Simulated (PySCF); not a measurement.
Gas-phase reaction: 2 SiH2 + Si2H6 = 2 Si2H5

Computed with PySCF and rigid-rotor harmonic-oscillator thermochemistry at 1 bar. † marks an energy on the PBE0/def2-TZVP geometry and frequencies; other levels use their own. CCSD(T) freezes the core. 6-31G* has spherical d functions here. Open shells (unrestricted): Si2H5 (multiplicity 2); the rest are closed-shell singlets. B3LYP is the form with VWN-RPA correlation. Si2H5: computed as isolated molecules; such fragments, hydroxides, amides, oligomers or adducts are transient or little studied in the gas. CCSD(T) isn't extrapolated to the basis-set limit; its ΔH°(298 K) is -145.5 kJ in def2-SVP and -151.4 kJ in def2-TZVPP. The harmonic model lacks anharmonicity and excited electronic states, which grow with temperature; levels with a mode under 35 cm⁻¹ are left out. Internal rotation in Si2H6, Si2H5 is treated as a harmonic vibration of one conformer, which makes the entropy rough.

```
level                ΔE electronic, kJ  ΔH°(298 K), kJ  ΔS°(298 K), J/K  ΔG°(1400 K), kJ
-------------------  -----------------  --------------  ---------------  ---------------
B3LYP/6-31G*                      -167            -154             -105              -17
CCSD(T)/def2-TZVPP†               -164            -151             -105              -15
HF/6-31G*                         -201            -187             -108              -45
HF/def2-TZVP†                     -208            -196             -105              -59
PBE/def2-SVP                      -204            -192             -103              -58
PBE/def2-TZVP†                    -203            -191             -105              -54
PBE0/def2-QZVP†                   -213            -201             -105              -64
PBE0/def2-SVP†                    -213            -200             -105              -64
ωB97M-V/def2-TZVP†                -151            -138             -105               -1
```
ΔH° is lowest at PBE0/def2-QZVP† and highest at ωB97M-V/def2-TZVP†. No reference value is set beside these.
